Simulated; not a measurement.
## Quick settings and what they miss: a (001) slab of ScF3 (cut from a parent of space group no. 155; 12 atoms in the cell)

Self-consistent single point.

```
CELL_PARAMETERS angstrom
      5.66911     0.00000     0.00000
     -2.83456     4.90960     0.00000
      0.00000     0.00000    15.82780
ATOMIC_POSITIONS crystal
  Sc 0.00000 0.00000 0.68410
  Sc 0.66667 0.33333 0.38954
  Sc 0.33333 0.66667 0.53682
  F  0.00000 0.50193 0.46318
  F  0.49807 0.49807 0.46318
  F  0.50193 0.00000 0.46318
  F  0.66667 0.83526 0.61046
  F  0.16474 0.83140 0.61046
  F  0.16860 0.33333 0.61046
  F  0.33333 0.16860 0.31590
  F  0.83140 0.16474 0.31590
  F  0.83526 0.66667 0.31590
```

Method of the run: PBEsol, PAW files made with PBE (plane waves).

Base settings: basis.ecutwfc = 420 eV; kpoints.mp_grid.grid = 6 6 1; hamiltonian.xc = pbesol; hamiltonian.pseudopotentials = {kind: paw} (the program's default PAW files); scf.occupations.method = gaussian; scf.occupations.width = 0.1 eV; efield.axis = 3; efield.dipole_correction = true.

Tight run (finer mesh or higher cutoff; not a proven limit): basis.ecutwfc: 420 eV → 590 eV; kpoints.mp_grid.grid: 6 6 1 → 9 9 1; scf.convergence.dr2_threshold: default (1e-07 eV) → 1e-09 eV. It gave Fermi level (on the code's own zero) -2.65 eV; largest force (vector length) 4.994 eV/Å.

Quick runs, as changes from the base:
- A: the base itself
- B: basis.ecutwfc: 420 eV → 250 eV; kpoints.mp_grid.grid: 6 6 1 → 1 1 1; scf.occupations.width: 0.1 eV → 0.5 eV; scf.convergence.dr2_threshold: default (1e-07 eV) → 0.001 eV
- C: basis.ecutwfc: 420 eV → 335 eV; kpoints.mp_grid.grid: 6 6 1 → 2 2 1; scf.occupations.method: gaussian → fermi_dirac; scf.occupations.width: 0.1 eV → 0.2 eV
- D: basis.ecutwfc: 420 eV → 250 eV; kpoints.mp_grid.grid: 6 6 1 → 3 3 1; scf.occupations.method: gaussian → fermi_dirac; scf.occupations.width: 0.1 eV → 0.136 eV
- E: basis.ecutwfc: 420 eV → 250 eV

Energies are extrapolated to zero smearing width, which holds to low order in the width alone.

The count of work is k-points × plane waves × bands × iterations; it is no time. 

The starting cell comes from a database of computed structures (which also holds hypothetical and non-ambient phases and stackings), without a prior relaxation at this level. The slab is cut from that crystal, and its faces are unrelaxed. Its lattice was rescaled in the plane by a random factor within 2.5 % of one. Spin polarisation is off, though cut faces can carry moments; the slab shows no gap. In the base run, forces exceed 1 eV/Å.

```csv
run,energy less tight (meV/atom),largest miss in a force vector (eV/Å),count of work / tight
A,2.6,0.002,0.26
B,1541.8,0.347,0.016
C,87.1,0.467,0.045
D,1591.8,0.356,0.070
E,1576.7,0.536,0.20
```

Among the runs at the tight run's level, the energy misses run from 2.6 to 1591.8 meV/atom.

Left out of this page: 1 run of the series unsound by tests on forces, stress, charge or solver warnings.

Keys are those of the program.
